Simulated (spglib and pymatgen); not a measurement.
Space group R-3m, hexagonal axes (No. 166); a = b = 3.162 Å, c = 18.463 Å, α = β = 90.00°, γ = 120.00°

```csv
atom,site,symmetry,x,y,z
Mn,3b,-3m,0.0000,0.0000,0.5000
Au,3a,-3m,0.0000,0.0000,0.0000
O,6c,3m,0.0000,0.0000,0.1119
```

In the conventional cell, repeated periodically, the Mn atom at (0.0000, 0.0000, 0.5000) of the first cell is replaced by Sc; no atom relaxes.

### Question
Give the symmetry of the changed crystal and its independent sites.

### Answer
Trigonal, point group -3m (order 12, from 12), Pearson symbol hP12. Geometry alone; nothing is said of energy. Sites in one of the equivalent settings:

Space group P-3m1 (No. 164); a = b = 3.1621 Å, c = 18.4630 Å, α = β = 90.00°, γ = 120.00°

```tsv
atom	site	symmetry	x	y	z
Mn	2d	3m.	0.3333	0.6667	0.1667
Au	1a	-3m.	0.0000	0.0000	0.0000
O	2c	3m.	0.0000	0.0000	0.1119
O	2d	3m.	0.6667	0.3333	0.2215
Au	2d	3m.	0.6667	0.3333	0.3333
Sc	1b	-3m.	0.0000	0.0000	0.5000
O	2d	3m.	0.6667	0.3333	0.4452
```

Coordinates from mp-997163 of the Materials Project (computed, not measured). Worked out with spglib and pymatgen to 0.01 Å.
